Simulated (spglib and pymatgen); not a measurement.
**Ba2Cu3(BrO2)2: a form to analyse**

The cell below is in an arbitrary setting: basis, origin, orientation and order of atoms are not standard.

```xyz
11
Lattice="2.8044 2.8044 -7.4759 5.6088 0.0000 -14.9518 2.8044 2.8044 -22.4277" Properties=species:S:1:pos:R:3 pbc="T T T"
Ba     5.0797     0.4166   -13.8455
Ba     7.8841     3.2209   -32.3439
Br     5.0797     3.2209   -23.0947
Br     2.2753     0.4166    -8.1429
Cu     7.8841     3.2209   -26.8326
Cu     5.0797     3.2209   -26.8326
Cu     5.0797     3.2209   -19.3567
O      6.5325     1.8693   -26.8326
O      3.7281     1.7682   -19.3567
O      3.6269     1.8693   -11.8808
O      6.4313     1.7682   -19.3567
```

Question: What is the symmetry of this crystal? Give space group, standard cell and sites.

Answer: Tetragonal, point group 4/mmm, Pearson symbol tI22; the primitive cell holds 11 atoms. Sites, in one of the equivalent choices of origin:

Space group I4/mmm (No. 139); a = b = 5.609 Å, c = 14.952 Å, α = β = γ = 90.00°

| atom | site | symmetry | x | y | z |
|---|---|---|---|---|---|
| Ba | 4e | 4mm | 0.0000 | 0.0000 | 0.3686 |
| Cu | 4c | mmm. | 0.0000 | 0.5000 | 0.0000 |
| Cu | 2a | 4/mmm | 0.0000 | 0.0000 | 0.0000 |
| Br | 4d | -4m2 | 0.0000 | 0.5000 | 0.2500 |
| O | 8h | m.2m | 0.2410 | 0.2410 | 0.0000 |

Structure: Materials Project mp-23129, relaxed with DFT. Analysis: spglib and pymatgen, 0.01 Å.
